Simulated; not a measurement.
The gradient vanishes at this geometry of [Al(Me)2(OH2)]+ (point group Cs).

```xyz
12

Al     0.1202     0.8936     0.5243
C      1.5787    -0.1292    -0.5700
H      2.3228    -0.4468     0.1570
H      1.8995     0.7253    -1.1754
H      1.1634    -0.9481    -1.1506
C     -0.5785    -0.9327     1.2806
H     -0.7537    -1.6650     0.4977
H     -1.4939    -0.5317     1.7283
H      0.1623    -1.2457     2.0128
O     -1.2188     1.3252    -0.8466
H     -1.5842     0.7526    -1.5363
H     -1.6180     2.2025    -0.9218
```
Charge +1, spin multiplicity 3.

Problem. Is this stationary point a minimum or a saddle point for PBE0/def2-TZVP, unrestricted? Give the evidence from the Hessian.

Solution. Minimum. Modes (cm⁻¹): 49, 111, 114, 120, 151, 195, 268, 299, 390, 448, 544, 615 (the lowest ones). At this level the state lies 72.2 kcal/mol above the end found at multiplicity 1. At this point <S²> = 2.01.
